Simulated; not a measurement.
# How many bands does the GW gap of BaNaBiWO6 (F-43m) need?

Wanted: a G0W0 gap for BaNaBiWO6 (F-43m) that is converged in bands and cutoff, or an estimate of the limit.

Program: an electronic-structure code. Level of theory: G0W0 on PBE, plane waves, PAW; PAW set soft_1. Results are calculated unless marked as measured.

## 1. The structure

Symmetry: F-43m, No. 216, cubic system. Conventional cell: a = 8.565 Å, b = 8.565 Å, c = 8.565 Å, α = 90.00°, β = 90.00°, γ = 90.00°. Nearest to Na lie 12 O at 3.04 Å. Nearest to Ba lie 12 O at 3.04 Å. Nearest to Bi lie 6 O at 2.35 Å. Nearest to W lie 6 O at 1.94 Å. Nearest to O lie 1 W at 1.94 Å and 1 Bi at 2.35 Å and 2 Ba at 3.04 Å and 2 Na at 3.04 Å. Farther neighbours and most contacts between anions are not listed.

Structure file:

```cif
data_structure
_symmetry_space_group_name_H-M 'P 1'
_symmetry_Int_Tables_number 1
_cell_length_a 6.0565
_cell_length_b 6.0565
_cell_length_c 6.0565
_cell_angle_alpha 60.000
_cell_angle_beta 60.000
_cell_angle_gamma 60.000
_cell_volume 157.09
loop_
_atom_site_label
_atom_site_type_symbol
_atom_site_fract_x
_atom_site_fract_y
_atom_site_fract_z
_atom_site_occupancy
Na1 Na 0.75000 0.75000 0.75000 1
Ba2 Ba 0.25000 0.25000 0.25000 1
Bi3 Bi 0.00000 0.00000 0.00000 1
W4 W 0.50000 0.50000 0.50000 1
O5 O 0.72618 0.27382 0.27382 1
O6 O 0.27382 0.72618 0.72618 1
O7 O 0.72618 0.72618 0.27382 1
O8 O 0.27382 0.27382 0.72618 1
O9 O 0.27382 0.72618 0.27382 1
O10 O 0.72618 0.27382 0.72618 1
```

The cell is the Materials Project's (PBE, PBE+U or r2SCAN) relaxed one; the ions were relaxed with PBE or PBE+U in the database cell. Spin-orbit coupling is left out unless a step names it.

## 2. 141 empty bands, screening to 54 eV

Now the one-shot GW correction: screening in the RPA, then the self-energy of the levels asked for. This step takes PAW set soft_1 files.

input.yaml reads:

```yaml
crystal:
  lattice:
    - [0.0, 4.28260784, 4.28260784]
    - [4.28260784, 0.0, 4.28260784]
    - [4.28260784, 4.28260784, 0.0]
  atoms:
    - { symbol: Na, position: [0.75, 0.75, 0.75] }
    - { symbol: Ba, position: [0.25, 0.25, 0.25] }
    - { symbol: Bi, position: [0.0, 0.0, 0.0] }
    - { symbol: W, position: [0.5, 0.5, 0.5] }
    - { symbol: O, position: [0.7261785325, 0.2738214675, 0.2738214675] }
    - { symbol: O, position: [0.2738214675, 0.7261785325, 0.7261785325] }
    - { symbol: O, position: [0.7261785325, 0.7261785325, 0.2738214675] }
    - { symbol: O, position: [0.2738214675, 0.2738214675, 0.7261785325] }
    - { symbol: O, position: [0.2738214675, 0.7261785325, 0.2738214675] }
    - { symbol: O, position: [0.7261785325, 0.2738214675, 0.7261785325] }
kpoints:
  mp_grid: { grid: [4, 4, 4] }
hamiltonian:
  xc: pbe
  pseudopotentials: { kind: paw, paw: { folder: soft_1 } }
scf:
  occupations: { method: fixed }
gw:
  n_empty_bands: 141
  ecut_chi: 54
  qp_bands: [v3, c3]
  qp_kpoints: band_edges
  screening: { model: contour_deformation }
```

Command:

```console
> dft run input.yaml --threads 2 --pin off --max-ram 92160MiB --backend cuda --events-out ev --progress --plain --runs-dir out --devices 1 --max-vram 13GiB
```

Numbers of over 12 decimals in the logs are rounded to 6 here.

What it wrote:

```text
GPUs: using 1 of 1 available (devices: 1).
Engine: dft, x86_64-unknown-linux-gnu
Pseudopotentials: kind: paw
Pseudopotential: Na, paw, valence charge 9, recommended cutoff 420 eV (normal), soft_1/Na.paw
Pseudopotential: Ba, paw, valence charge 10, recommended cutoff 420 eV (normal), soft_1/Ba.paw
Pseudopotential: Bi, paw, valence charge 15, recommended cutoff 420 eV (normal), soft_1/Bi.paw
Pseudopotential: W, paw, valence charge 14, recommended cutoff 420 eV (normal), soft_1/W.paw
Pseudopotential: O, paw, valence charge 6, recommended cutoff 420 eV (normal), soft_1/O.paw
Functional definition: PBE
  parameter kappa = 0.804
  parameter beta = 0.066725
  exchange = pbe_x(kappa = kappa, mu = beta*pi^2/3)
  correlation = pbe_c(beta = beta)
device memory: the entry about to start is reckoned to put 2.6 GiB on a device that reports 43.3 GiB free (of which the cap on the GPU budget leaves the run 13.0 GiB)
GPU FFT provider: cuFFT
GPU libraries: cuBLAS 13.8.2, cuFFT 12.4.0, cuSOLVER 12.3.4
Crystal: 10 atoms, lattice volume = 157.092 Å³
Basis set: ecut = 420 eV, 3119 PW (Γ)
Bands: 52, of which v1, the nominal top of the filled ones, is band 42 counted from 1 (41 counted from 0)
Symmetry: 24 space group operations
Space group: F-43m (ITA 216), of the structure as read, at distance tolerance 5.4e-5 Å
k-points: 8 of 64 (time reversal used)
Non-local potential: Na, projectors of the file, l = 0: 3, l = 1: 2, l = 2: 1
Non-local potential: Ba, projectors of the file, l = 0: 3, l = 1: 2, l = 2: 2, l = 3: 2
Non-local potential: Bi, projectors of the file, l = 0: 2, l = 1: 2, l = 2: 2, l = 3: 1
Non-local potential: W, projectors of the file, l = 0: 3, l = 1: 2, l = 2: 2, l = 3: 1
Non-local potential: O, projectors of the file, l = 0: 2, l = 1: 2, l = 2: 1
PAW form: soft (Blöchl's): semilocal exchange-correlation on the pseudo side does not see the compensation charge
PAW one-centre angular grid: Na, 110 points (default); XC on 64 Gauss nodes
PAW one-centre angular grid: Ba, 194 points (default); XC on 64 Gauss nodes
PAW one-centre angular grid: Bi, 590 points (default); XC on 64 Gauss nodes
PAW one-centre angular grid: W, 590 points (default); XC on 64 Gauss nodes
PAW one-centre angular grid: O, 110 points (default); XC on 64 Gauss nodes
Initial density: superposition of atomic densities (chi_scale 0.1, normalization cell, long waves kept (reshape's long-wave potential 0.01 eV rms))
Initial wavefunctions: pseudopotential atomic-orbital guess
GPU buffer pool allocated for 91125 grid points (all kernels)
GPU transforms: local potential and band sums: pruned to the plane-wave sphere, on 45×45×45
Functional: x = pbe(κ = 0.804, μ = 0.219515), c = pbe(β = 0.066725)
SCF iter   1: F=—  HF=-33635.621008 eV  |F-HF|=—  |Δ(HF+E_count)|=         —  Δρ=7.33e-2  dr2=1.52e1  ethr=3.10e-3  ⟨swp⟩=5.2  Hψ=1388  notcnv=0  defer=53
preconditioner: auto → Resta (q_TF=auto, 2.458 Å⁻¹)  ε∞=3.9  [insulator: Δε(μ)=2.786 eV  Ē_g=14.225 eV  n_scr=50 (ndim 8)  ℏωp=24.1 eV  f_vac=0.000  ε∞_Penn≈3.9]
SCF iter   2: F=—  HF=-33631.892922 eV  |F-HF|=—  |Δ(HF+E_count)|=    3.73e0  Δρ=3.33e-2  dr2=1.69e0  ethr=3.10e-3  ⟨swp⟩=3.4  Hψ=898  notcnv=0  defer=53
SCF iter   3: F=—  HF=-33631.536421 eV  |F-HF|=—  |Δ(HF+E_count)|=   3.57e-1  Δρ=1.51e-2  dr2=4.90e-1  ethr=2.01e-3  ⟨swp⟩=2.5  Hψ=624  notcnv=0  defer=58
SCF iter   4: F=—  HF=-33631.453307 eV  |F-HF|=—  |Δ(HF+E_count)|=   8.31e-2  Δρ=6.17e-3  dr2=7.39e-2  ethr=5.83e-4  ⟨swp⟩=2.1  Hψ=643  notcnv=0  defer=58
SCF iter   5: F=—  HF=-33631.449943 eV  |F-HF|=—  |Δ(HF+E_count)|=   3.36e-3  Δρ=1.54e-3  dr2=4.54e-3  ethr=8.79e-5  ⟨swp⟩=2.5  Hψ=701  notcnv=0  defer=60
SCF iter   6: F=—  HF=-33631.452261 eV  |F-HF|=—  |Δ(HF+E_count)|=   2.32e-3  Δρ=8.39e-4  dr2=2.47e-3  ethr=5.41e-6  ⟨swp⟩=3.0  Hψ=761  notcnv=0  defer=59
SCF iter   7: F=—  HF=-33631.451824 eV  |F-HF|=—  |Δ(HF+E_count)|=   4.36e-4  Δρ=1.85e-4  dr2=7.33e-5  ethr=2.94e-6  ⟨swp⟩=2.0  Hψ=558  notcnv=0  defer=58
SCF iter   8: F=—  HF=-33631.451815 eV  |F-HF|=—  |Δ(HF+E_count)|=   8.75e-6  Δρ=1.08e-4  dr2=2.90e-5  ethr=8.72e-8  ⟨swp⟩=2.0  Hψ=727  notcnv=0  defer=52
SCF iter   9: F=—  HF=-33631.451810 eV  |F-HF|=—  |Δ(HF+E_count)|=   5.48e-6  Δρ=4.02e-5  dr2=5.95e-6  ethr=3.46e-8  ⟨swp⟩=2.0  Hψ=611  notcnv=0  defer=53
SCF iter  10: F=—  HF=-33631.451809 eV  |F-HF|=—  |Δ(HF+E_count)|=   1.18e-6  Δρ=8.15e-6  dr2=2.21e-7  ethr=7.08e-9  ⟨swp⟩=2.0  Hψ=496  notcnv=0  defer=54
SCF iter  11: F=-33631.451809 eV  HF=-33631.451809 eV  |F-HF|=5.87e-9  |Δ(HF+E_count)|=   5.52e-8  Δρ=1.60e-6  dr2=7.91e-9  ethr=1.19e-10  ⟨swp⟩=11.8  Hψ=1659  notcnv=0
SCF 1 converged in 11 iterations: F = -33631.451809 eV  dr2 = 7.91e-9
  greatest PAW one-centre occupation: 1.000 electrons in one spin orbital (limit 2), on the W atom at site 3 (counted from 0), in its partial waves of l = 0
device memory: the entry about to start is reckoned to put 3.2 GiB on a device that reports 38.5 GiB free (of which the cap on the GPU budget leaves the run 13.0 GiB)
NSCF: frozen V_eff on 8 k-points
the band table was solved once the SCF had ended and its energy, with any forces and stress, was formed, with the checks that follow a solve (1692 applications of the Hamiltonian). They found nothing against the state; the energy, forces and stress were not computed again (output.eigenvalues in the input reference)
device memory: the entry about to start is reckoned to put 3.0 GiB on a device that reports 38.4 GiB free (of which the cap on the GPU budget leaves the run 13.0 GiB)
NSCF: frozen V_eff on 8 k-points
G₀W₀ screening: q 1/8
[... further progress lines ...]
device memory: the entry about to start is reckoned to put 1.1 GiB on a device that reports 38.1 GiB free (of which the cap on the GPU budget leaves the run 13.0 GiB)
NSCF: frozen V_eff on 1 k-points
SCF converged after 11 iterations
Free energy (F): -33631.451809 eV
Harris-Foulkes:  -33631.451809 eV  (|F-HF|=5.87e-9)
Internal energy: -33631.451809 eV  (E = F + TS)
E sigma→0 (E₀):  -33631.451809 eV
Fermi energy:    8.341269 eV
--- Per-component energies (eV) ---
  E_band       = -608.077871
  E_kinetic    = 1944.803684
  E_local      = -6399.704988  (includes V_loc(G=0)·N_el)
  E_nonlocal   = 1069.066350
  E_hartree    = 2355.506431
  E_xc         = -1085.126617
  E_vxc        = -1086.750172  (∫ρ·V_xc dr)
  E_paw        = -25698.564388  (= ΣΔE_a)
  E_vpaw       = -846.513096  (= ΣTr[D̂ρ^β])
  E_aug_tail   = 0.004890  (compensation charges beyond the density's cutoff)
  E_ewald      = -5817.437170
  E_smearing   = -0.000000  (= −TS)
  E_closure    = 0.000000  (closes the sum)
  Σ components = -33631.451809   (vs F -33631.451809, Δ=0.00e0)
--- Band table (eV; the first three rows and the last of 8) ---
  k-point 0: bands = [... 38 lower, 6.6664, 7.5137, 7.5137, 7.5137, 10.8038, 10.8038, 10.8038, 12.1962, ... 6 higher]
  k-point 1: bands = [... 38 lower, 7.2832, 7.2832, 7.4062, 7.6584, 10.6273, 10.8897, 10.8897, 12.3621, ... 6 higher]
  k-point 2: bands = [... 38 lower, 7.0105, 7.0105, 7.2663, 8.3413, 10.3538, 10.8685, 10.8685, 12.3424, ... 6 higher]
  k-point 7: bands = [... 38 lower, 6.7904, 7.1180, 7.2542, 7.4230, 10.8447, 11.0259, 11.5072, 12.2669, ... 6 higher]
--- G₀W₀: contour deformation, 6 samples at zero and on the imaginary axis and 2 off it, 64 q-points, 141 empty bands' worth ---
  eigenvalues of the whole cell's RPA ε∞ on this k-mesh (on a slab, of 1 + 4πα/V) = 5.5873, 5.5873, 5.5873; static W/v taken at q = 0 is 0.178977
  bands read: the sum over 183 bands ends inside a degenerate multiplet in 1 slot, whose members it reads at an even weight; the widest, k=2: bands 183 to 184 (counted from 1) at 1/2 each
  gw.qp_kpoints: band_edges: 8 of 8 stored k-points solved, in 1 pass; an edge of the gap read off the rows below is read off those points alone
    ik  band        ε_KS         Σx   Σc(E_QP)       V_xc       Z   E_QP_lin       E_QP  E_QP is
     0    40      7.5137   -25.7188     5.0823   -20.5734  0.7184     7.4506     7.4507  root
     0    41      7.5137   -25.7188     5.0823   -20.5734  0.7184     7.4506     7.4507  root
     0    42      7.5137   -25.7188     5.0823   -20.5734  0.7184     7.4506     7.4507  root
     0    43     10.8038   -14.8376    -3.9074   -19.8741  0.7674    11.9554    11.9329  root
     0    44     10.8038   -14.8376    -3.9074   -19.8741  0.7674    11.9554    11.9329  root
     0    45     10.8038   -14.8376    -3.9074   -19.8741  0.7674    11.9554    11.9329  root
     1    40      7.2832   -25.3068     5.0602   -20.1421  0.7173     7.1785     7.1787  root
     1    41      7.4062   -25.5736     5.1094   -20.3767  0.7170     7.3185     7.3187  root
     1    42      7.6584   -24.9596     3.5384   -21.5825  0.7538     7.8194     7.8198  root
     1    43     10.6273   -14.2191    -3.7298   -19.0161  0.7751    11.7130    11.6945  root
     1    44     10.8897   -14.9054    -3.8632   -19.9096  0.7666    12.0539    12.0307  root
     1    45     10.8897   -14.9054    -3.8632   -19.9096  0.7666    12.0539    12.0307  root
     2    40      7.0105   -24.9367     4.9976   -19.8046  0.7163     6.8755     6.8759  root
     2    41      7.2663   -25.3851     5.1583   -20.1040  0.7148     7.1433     7.1436  root
     2    42      8.3413   -25.4192     3.3946   -22.2810  0.7609     8.5969     8.5977  root
     2    43     10.3538   -13.3061    -3.6987   -18.0011  0.7844    11.3647    11.3501  root
     2    44     10.8685   -14.5751    -3.7614   -19.4533  0.7714    12.0063    11.9852  root
     2    45     10.8685   -14.5751    -3.7614   -19.4533  0.7714    12.0063    11.9852  root
     3    40      7.1862   -25.2332     5.0978   -20.0102  0.7159     7.0607     7.0610  root
     3    41      7.4366   -25.3875     3.7327   -21.7925  0.7508     7.5739     7.5742  root
     3    42      7.5035   -25.6926     5.0855   -20.5393  0.7183     7.4356     7.4357  root
     3    43     10.6755   -14.2258    -4.0028   -19.3266  0.7723    11.7943    11.7735  root
     3    44     11.0721   -15.6193    -3.8617   -20.6761  0.7596    12.2946    12.2672  root
     3    45     11.0721   -15.6193    -3.8617   -20.6761  0.7596    12.2946    12.2672  root
[...]
6    44     11.5081   -16.7095    -4.1255   -22.1364  0.7454    12.8492    12.8094  root
     6    45     11.5081   -16.7095    -4.1255   -22.1364  0.7454    12.8492    12.8094  root
     7    40      7.1180   -25.0939     5.0903   -19.8658  0.7160     6.9798     6.9802  root
     7    41      7.2542   -25.2876     5.1149   -20.0482  0.7155     7.1293     7.1296  root
     7    42      7.4230   -25.6693     3.9084   -21.8881  0.7472     7.5500     7.5503  root
     7    43     10.8447   -14.5387    -3.9233   -19.5936  0.7686    11.9989    11.9762  root
     7    44     11.0259   -15.5334    -3.8882   -20.6146  0.7607    12.2457    12.2189  root
     7    45     11.5072   -16.6985    -4.1303   -22.1296  0.7455    12.8477    12.8080  root
```

It took 15 s on 1 × NVIDIA H100 80GB HBM3 (shared by 6 runs) with 2 threads of AMD EPYC 7R13 (Zen 3), shared host; peak memory 1.2 GiB.

This step gave:

```yaml
bands_summed: 183
rpa_eps_infinity_on_this_mesh_eigenvalues: 5.587, 5.587, 5.587
plane_waves_in_the_screening_matrix: 137
q_points_in_the_mesh: 64
g0w0_gap_on_the_mesh: 2.752 eV
k_of_the_valence_top: 0, 0, -0.5
k_of_the_conduction_bottom: 0, 0, -0.5
starting_gap_on_the_mesh: 2.013 eV
z_at_the_valence_top: 0.7609
z_at_the_conduction_bottom: 0.7844
least_direct_g0w0_gap_on_the_computed_points: 2.752 eV
```

The gap on the mesh goes from 2.01 eV to 2.75 eV, a correction of +0.74 eV. Between the two edge states, bare exchange in place of the xc potential would open the gap by 7.83 eV, and correlation takes back 7.09 eV.

## 3. 400 empty bands, screening to 108 eV

Bands and screening cutoff are moved together, since each hides the error of the other.

input.yaml: that of step 2 with these lines changed.

```diff
@@ -24,4 +24,4 @@
 gw:
-  n_empty_bands: 141
-  ecut_chi: 54
+  n_empty_bands: 400
+  ecut_chi: 108
   qp_bands: [v3, c3]
```

What it wrote:

```text
GPUs: using 1 of 1 available (devices: 1).
[...]
GPU FFT provider: cuFFT
GPU libraries: cuBLAS 13.8.2, cuFFT 12.4.0, cuSOLVER 12.3.4
Crystal: 10 atoms, lattice volume = 157.092 Å³
Basis set: ecut = 420 eV, 3119 PW (Γ)
Bands: 52, of which v1, the nominal top of the filled ones, is band 42 counted from 1 (41 counted from 0)
Symmetry: 24 space group operations
[...]
k-points: 8 of 64 (time reversal used)
[...]
GPU buffer pool allocated for 91125 grid points (all kernels)
[...]
SCF iter   1: F=—  HF=-33635.621008 eV  |F-HF|=—  |Δ(HF+E_count)|=         —  Δρ=7.33e-2  dr2=1.52e1  ethr=3.10e-3  ⟨swp⟩=5.2  Hψ=1388  notcnv=0  defer=53
[...]
SCF iter  11: F=-33631.451809 eV  HF=-33631.451809 eV  |F-HF|=5.87e-9  |Δ(HF+E_count)|=   5.52e-8  Δρ=1.60e-6  dr2=7.91e-9  ethr=1.19e-10  ⟨swp⟩=11.8  Hψ=1659  notcnv=0
SCF 1 converged in 11 iterations: F = -33631.451809 eV  dr2 = 7.91e-9
[...]
NSCF: frozen V_eff on 8 k-points
[...]
G₀W₀ screening: q 1/8
[... further progress lines ...]
[...]
SCF converged after 11 iterations
Free energy (F): -33631.451809 eV
[...]
Internal energy: -33631.451809 eV  (E = F + TS)
E sigma→0 (E₀):  -33631.451809 eV
Fermi energy:    8.341269 eV
[...]
--- Band table (eV; the first three rows and the last of 8) ---
  k-point 0: bands = [... 38 lower, 6.6664, 7.5137, 7.5137, 7.5137, 10.8038, 10.8038, 10.8038, 12.1962, ... 6 higher]
  k-point 1: bands = [... 38 lower, 7.2832, 7.2832, 7.4062, 7.6584, 10.6273, 10.8897, 10.8897, 12.3621, ... 6 higher]
  k-point 2: bands = [... 38 lower, 7.0105, 7.0105, 7.2663, 8.3413, 10.3538, 10.8685, 10.8685, 12.3424, ... 6 higher]
  k-point 7: bands = [... 38 lower, 6.7904, 7.1180, 7.2542, 7.4230, 10.8447, 11.0259, 11.5072, 12.2669, ... 6 higher]
[...]
0    40      7.5137   -25.7188     4.8457   -20.5734  0.7108     7.2122     7.2141  root
     0    41      7.5137   -25.7188     4.8457   -20.5734  0.7108     7.2122     7.2141  root
     0    42      7.5137   -25.7188     4.8457   -20.5734  0.7108     7.2122     7.2141  root
     0    43     10.8038   -14.8376    -4.2611   -19.8741  0.7612    11.5890    11.5792  root
     0    44     10.8038   -14.8376    -4.2611   -19.8741  0.7612    11.5890    11.5792  root
     0    45     10.8038   -14.8376    -4.2611   -19.8741  0.7612    11.5890    11.5792  root
     1    40      7.2832   -25.3068     4.8297   -20.1421  0.7101     6.9457     6.9481  root
     1    41      7.4062   -25.5736     4.8779   -20.3767  0.7095     7.0849     7.0871  root
[...]
7    42      7.4230   -25.6693     3.5744   -21.8881  0.7408     7.2156     7.2163  root
     7    43     10.8447   -14.5387    -4.2750   -19.5936  0.7625    11.6344    11.6245  root
     7    44     11.0259   -15.5334    -4.2478   -20.6146  0.7540    11.8713    11.8593  root
     7    45     11.5072   -16.6985    -4.5003   -22.1296  0.7379    12.4563    12.4380  root
```

Run time: 22 s. Hardware: 1 × NVIDIA H100 80GB HBM3 (shared by 6 runs) with 2 threads; peak memory 1.7 GiB; 32 s of CPU time.

This step gave:

```
bands summed                                 : 442
RPA ε∞ on this mesh (eigenvalues)            : 5.525, 5.525, 5.525
plane waves in the screening matrix          : 411
q-points in the mesh                         : 64
G0W0 gap on the mesh                         : 2.799 eV
k of the valence top                         : 0, 0, -0.5
k of the conduction bottom                   : 0, 0, -0.5
starting gap on the mesh                     : 2.013 eV
Z at the valence top                         : 0.7539
Z at the conduction bottom                   : 0.7791
least direct G0W0 gap on the computed points : 2.799 eV
```

Against the run with 4×4×4 mesh, 141 empty bands, screening to 54 eV, PAW set soft_1 files, the gap moves by +0.05 eV.

## 4. 861 empty bands, screening to 180 eV

input.yaml: that of step 3 with these lines changed.

```diff
@@ -24,4 +24,4 @@
 gw:
-  n_empty_bands: 400
-  ecut_chi: 108
+  n_empty_bands: 861
+  ecut_chi: 180.0
   qp_bands: [v3, c3]
```

What it wrote:

```text
GPUs: using 1 of 1 available (devices: 1).
[...]
GPU FFT provider: cuFFT
GPU libraries: cuBLAS 13.8.2, cuFFT 12.4.0, cuSOLVER 12.3.4
Crystal: 10 atoms, lattice volume = 157.092 Å³
Basis set: ecut = 420 eV, 3119 PW (Γ)
Bands: 52, of which v1, the nominal top of the filled ones, is band 42 counted from 1 (41 counted from 0)
Symmetry: 24 space group operations
[...]
k-points: 8 of 64 (time reversal used)
[...]
1    41      7.4062   -25.5736     4.6638   -20.3767  0.7050     6.8668     6.8730  root
[...]
7    42      7.4230   -25.6693     3.2945   -21.8881  0.7371     6.9323     6.9364  root
     7    43     10.8447   -14.5387    -4.4629   -19.5936  0.7600    11.4421    11.4366  root
     7    44     11.0259   -15.5334    -4.4494   -20.6146  0.7513    11.6643    11.6577  root
     7    45     11.5072   -16.6985    -4.7190   -22.1296  0.7348    12.2294    12.2192  root
[key lines of the parts left out:]
SCF converged after 11 iterations
Free energy (F): -33631.451809 eV
Fermi energy:    8.341269 eV
```

It took 56 s on 1 × NVIDIA H100 80GB HBM3 (shared by 6 runs) with 2 threads; peak memory 2.8 GiB; 86 s of CPU time.

Numbers from this step:

| Quantity | Value |
| --- | --- |
| bands summed | 903 |
| RPA ε∞ on this mesh (eigenvalues) | 5.481, 5.481, 5.481 |
| plane waves in the screening matrix | 869 |
| G0W0 gap on the mesh | 2.951 eV |
| k of the valence top | 0, 0, -0.5 |
| k of the conduction bottom | 0, 0, -0.5 |
| starting gap on the mesh | 2.013 eV |
| least direct G0W0 gap on the computed points | 2.951 eV |

Against the run with 4×4×4 mesh, 400 empty bands, screening to 108 eV, PAW set soft_1 files, the gap moves by +0.15 eV.

[end of part 1 of 2]

[Paths, hosts, dates, memory and timing lines, banners, echoed tables and standing remarks are left out of the program output.]

[Logs are printed without paths, hosts, clocks, repeated set-up lines and the standing remarks that a program may print on its own settings, such as how far it seeks lower states.]

[Runs of the session that timed out or met a known fault of the program may be left out.]

[Cells called generated may have been cut or substituted from an entry of the Crystallography Open Database or the Materials Project.]

[Hosts, paths, dates, database ids (printed as entryN), source tags and the programs' standing remarks are cut or masked in the printed files.]
